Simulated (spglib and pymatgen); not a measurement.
# MnTlCuSe2 structure problem

A powder of MnTlCuSe$_{2}$ is tetragonal.

Simulated powder pattern, Co Kα, λ = 1.79026 Å (kinematic, ideal powder, no thermal factors, no anomalous dispersion; the 18 strongest lines at most, above 1 %, up to 2θ = 90°):

```tsv
2θ (°)	I/Imax (%)
26.72	15
28.97	10
33.83	100
36.67	19
39.57	49
45.12	23
52.83	29
58.62	32
60.03	8.0
60.17	3.9
61.37	5.3
64.22	33
71.95	13
74.47	4.9
77.97	9.6
84.04	13
87.75	7.7
89.39	3.9
```

**Question.** What lattice and cell parameters give these lines?

**Answer.** Centring I, a = 4.0246 Å, b = 4.0246 Å, c = 14.3166 Å, α = 90.00°, β = 90.00°, γ = 90.00°. Lines: 26.72° (101), 28.97° (004), 33.83° (103), 36.67° (110), 39.57° (112), 45.12° (105), 52.83° (200), 58.62° (116), 60.03° (008), 60.17° (211), 61.37° (204), 64.22° (213), 71.95° (215), 74.47° (109), 77.97° (220), 84.04° (208), 87.75° (303), 89.39° (310). The structure behind the pattern has space group I-4m2 (No. 119); the lines alone need not fix it.

The structure is the DFT-relaxed one (GGA, GGA+U or r2SCAN) of Materials Project entry mp-1221565. Analysis: spglib and pymatgen, 0.01 Å.
